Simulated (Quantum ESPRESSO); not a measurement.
```xyz
3
Lattice="3.8793 0.0000 0.0000 -1.9397 3.3596 0.0000 0.0000 0.0000 3.8372" Properties=species:S:1:pos:R:3 pbc="T T T"
Y      0.0000     0.0000     0.0000
H      0.0000     2.2397     0.0000
Se     1.9397     1.1199     1.9186
```
The cell was made here from a computed Materials Project entry: strained by -2 % along the unique axis and by +1 % across it, atoms relaxed (PBE without dispersion, pw.x of a modified build of Quantum ESPRESSO, symmetry kept). The parent is YHSe in P-6m2; whether this form has been observed was not checked. Stability against distortions was not tested. The run has no spin polarisation.

A lattice sum over point charges, one formal value an element (Y +3, H -1, Se -2), with no Sternheimer factor, costs far less than a self-consistent run. Taken along the main axis of each site's self-consistent tensor, it gives:

| site | V along that axis, point charges (a.u.) |
|---|---|
| Y (atom 1) | 0.015 |
| H (atom 2) | -0.115 |
| Se (atom 3) | 0.017 |

Task: How do the values of the PAW reconstruction of the field gradient on a scalar-relativistic PBE ground state (Quantum ESPRESSO, JTH datasets) compare?

Result: 
```
site  Vzz, PAW (a.u.)  PAW over point charges
----  ---------------  ----------------------
Y               0.279                      18
H              -0.045                     0.4
Se              0.284                      16
```
  Cores are frozen. Against all-electron runs on small test molecules, this scheme's |Vzz| missed by −3 to +1 % on H. Y, Se had no test against all-electron runs.
